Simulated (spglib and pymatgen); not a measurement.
Space group P6/mmm (No. 191); a = b = 5.123 Å, c = 6.834 Å, α = β = 90.00°, γ = 120.00°

```csv
atom,site,symmetry,x,y,z
La,1a,6/mmm,0.0000,0.0000,0.0000
La,1b,6/mmm,0.0000,0.0000,0.5000
Co,2d,-6m2,0.3333,0.6667,0.5000
Co,6i,2mm,0.5000,0.5000,0.2104
B,2c,-6m2,0.3333,0.6667,0.0000
```

### Question
Which reflections appear in the electron diffraction pattern down [010]?

### Answer
one of each Friedel pair, out to 0.63 1/Å (kinematic intensities, thin crystal, no double diffraction; above 0.5 % of the strongest):

| hkl | g (1/Å) | d (Å) | I (%) |
|---|---|---|---|
| 100 | 0.225 | 4.436 | 3.0 |
| 002 | 0.293 | 3.417 | 7.6 |
| 102 | 0.369 | 2.707 | 36 |
| 1 0 -2 | 0.369 | 2.707 | 36 |
| 003 | 0.439 | 2.278 | 40 |
| 200 | 0.451 | 2.218 | 100 |
| 201 | 0.474 | 2.110 | 5.6 |
| 2 0 -1 | 0.474 | 2.110 | 5.6 |
| 103 | 0.493 | 2.026 | 4.6 |
| 1 0 -3 | 0.493 | 2.026 | 4.6 |
| 202 | 0.537 | 1.860 | 7.5 |
| 2 0 -2 | 0.537 | 1.860 | 7.5 |
| 004 | 0.585 | 1.708 | 81 |
| 104 | 0.627 | 1.594 | 1.5 |
| 1 0 -4 | 0.627 | 1.594 | 1.5 |

Structure: Materials Project mp-1095566, relaxed with DFT. Worked out with spglib and pymatgen to 0.01 Å.
